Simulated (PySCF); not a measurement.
Gas-phase reaction: 2 HI + C2H4 = 2 CH3I

Energies from PySCF, thermal terms from the rigid-rotor harmonic-oscillator model, ideal gas at 1 bar. † marks an energy on the PBE0/def2-TZVP geometry and frequencies; other levels use their own. MP2 freezes the core. All species are closed-shell singlets. I: scalar-relativistic def2 core potential, no spin-orbit coupling. MP2 isn't extrapolated to the basis-set limit.

```csv
level,"ΔH°(298 K), kJ"
BLYP/def2-TZVP†,(withheld)
HF/def2-TZVP†,(withheld)
MP2/def2-SVP†,-60
MP2/def2-TZVPP†,-87
PBE/def2-SVP,(withheld)
PBE0/def2-QZVP†,(withheld)
PBE0/def2-SVP†,-77
ωB97M-V/def2-TZVP†,-75
ωB97X-V/def2-TZVP†,-83
```

Problem. Some entries are withheld; supply them.

Solution. 
- BLYP/def2-TZVP†, ΔH°(298 K), kJ: -54
- HF/def2-TZVP†, ΔH°(298 K), kJ: -50
- PBE/def2-SVP, ΔH°(298 K), kJ: -74
- PBE0/def2-QZVP†, ΔH°(298 K), kJ: -85
